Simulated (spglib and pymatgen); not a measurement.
# LiPrGe in P-62m

```cif
data_Ge3Li3Pr3
_chemical_formula_sum 'Li3 Pr3 Ge3'
_space_group_name_H-M_alt 'P-62m'
_space_group_IT_number 189
_space_group_name_Hall 'P -6 -2'
_cell_length_a 7.35369
_cell_length_b 7.35369
_cell_length_c 4.39756
_cell_angle_alpha 90.000
_cell_angle_beta 90.000
_cell_angle_gamma 120.000
loop_
_atom_site_label
_atom_site_type_symbol
_atom_site_symmetry_multiplicity
_atom_site_Wyckoff_symbol
_atom_site_fract_x
_atom_site_fract_y
_atom_site_fract_z
_atom_site_occupancy
Li1 Li 3 g 0.76765 0.76765 0.50000 1
Pr1 Pr 3 f 0.00000 0.58226 0.00000 1
Ge1 Ge 2 d 0.33333 0.66667 0.50000 1
Ge2 Ge 1 a 0.00000 0.00000 0.00000 1
```

**Question.** Describe the stacking of atomic layers parallel to (100) and the surface mesh of an ideal cut.

**Answer.** Surface mesh 4.398 Å × 7.354 Å, angle 90.0°, area 32.34 Å². The stacking repeats (up to a lateral shift) every 6.368 Å. Layers (atoms within 0.1 Å grouped), per mesh:

```json
[
 {"layer": "1", "height (Å)": "0.00", "atoms": "Li", "gap to next (Å)": "0.64"},
 {"layer": "2", "height (Å)": "0.64", "atoms": "Ge", "gap to next (Å)": "0.54"},
 {"layer": "3", "height (Å)": "1.18", "atoms": "Pr", "gap to next (Å)": "1.05"},
 {"layer": "4", "height (Å)": "2.23", "atoms": "Pr", "gap to next (Å)": "0.54"},
 {"layer": "5", "height (Å)": "2.77", "atoms": "Ge", "gap to next (Å)": "0.64"},
 {"layer": "6", "height (Å)": "3.41", "atoms": "Li", "gap to next (Å)": "1.48"},
 {"layer": "7", "height (Å)": "4.89", "atoms": "Li Ge Pr", "gap to next (Å)": "1.48"}
]
```

Coordinates from mp-8481 of the Materials Project (computed, not measured). Worked out with spglib and pymatgen to 0.01 Å.
